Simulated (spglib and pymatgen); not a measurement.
A powder of Sm(CoB)$_{2}$ is tetragonal.

Simulated powder pattern, Cu Kα, λ = 1.54184 Å (kinematic, ideal powder, no thermal factors, no anomalous dispersion; the 18 strongest lines at most, above 1 %, up to 2θ = 90°):

```
2θ (°)  I/Imax (%)
------  ----------
26.70           82
37.02           31
37.58           47
40.40          100
51.40           28
53.78           13
58.85           19
65.02           23
65.39           18
69.01           22
73.23          4.7
75.66          8.4
77.60          8.7
78.84          3.3
81.89          3.7
87.36           10
87.69          4.1
89.47           19
```

**Question.** Index the lines and give the lattice centring and cell parameters.

**Answer.** Centring I, a = 3.5553 Å, b = 3.5553 Å, c = 9.7121 Å, α = 90.00°, β = 90.00°, γ = 90.00°. Lines: 26.70° (101), 37.02° (004), 37.58° (103), 40.40° (112), 51.40° (200), 53.78° (105), 58.85° (211), 65.02° (204), 65.39° (213), 69.01° (116), 73.23° (107), 75.66° (220), 77.60° (215), 78.84° (008), 81.89° (301), 87.36° (224), 87.69° (303), 89.47° (312). The structure behind the pattern has space group I4/mmm (No. 139); the lines alone need not fix it.

The structure is the DFT-relaxed one (GGA, GGA+U or r2SCAN) of Materials Project entry mp-4073. Analysis: spglib and pymatgen, 0.01 Å.
